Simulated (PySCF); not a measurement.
Gas-phase reaction: B2O2 + 2 NH2 + 3 Cl2 = 2 BCl2NH2 + 2 ClO

Method: PySCF energies (xtb for GFN2) plus ideal-gas RRHO corrections (1 bar). † marks an energy on the PBE0/def2-TZVP geometry and frequencies; other levels use their own. Open shells (unrestricted): NH2 (multiplicity 2), ClO (multiplicity 2, electronic degeneracy 4); the rest are closed-shell singlets. GFN2 has no spin-polarisation term. Spin-orbit splitting is ignored; it lowers the true energy and changes the entropy of ClO. BCl2NH2: computed as isolated molecules; such fragments, hydroxides, amides, oligomers or adducts are transient or little studied in the gas. The harmonic model lacks anharmonicity and excited electronic states, which grow with temperature; levels with a mode under 35 cm⁻¹ are left out. Internal rotation in BCl2NH2 is treated as a harmonic vibration of one conformer, which makes the entropy rough.

ΔH° and ΔS° at 298 K: BLYP/def2-TZVP† -486 kJ, -264 J/K; GFN2-xTB -330 kJ, -261 J/K; M06-2X/def2-TZVP† -565 kJ, -264 J/K; PBE/def2-SVP -608 kJ, -265 J/K; PBE/def2-TZVP† -568 kJ, -264 J/K; PBE0/def2-QZVP† -576 kJ, -264 J/K.

### Question
With the heat capacities included, give log10 K (1 bar) at 500, 600, 1200, 1400, 1800 K from BLYP/def2-TZVP†, GFN2-xTB, M06-2X/def2-TZVP†, PBE/def2-SVP, PBE/def2-TZVP†, PBE0/def2-QZVP†.

### Answer
```tsv
T (K)	BLYP/def2-TZVP†	GFN2-xTB	M06-2X/def2-TZVP†	PBE/def2-SVP	PBE/def2-TZVP†	PBE0/def2-QZVP†
500	37.0	20.7	45.1	49.6	45.5	46.3
600	28.5	15.0	35.3	39.0	35.5	36.2
1200	7.4	0.8	10.8	12.7	10.9	11.3
1400	4.4	-1.2	7.4	9.0	7.5	7.8
1800	0.6	-3.7	2.8	4.1	2.9	3.1
```
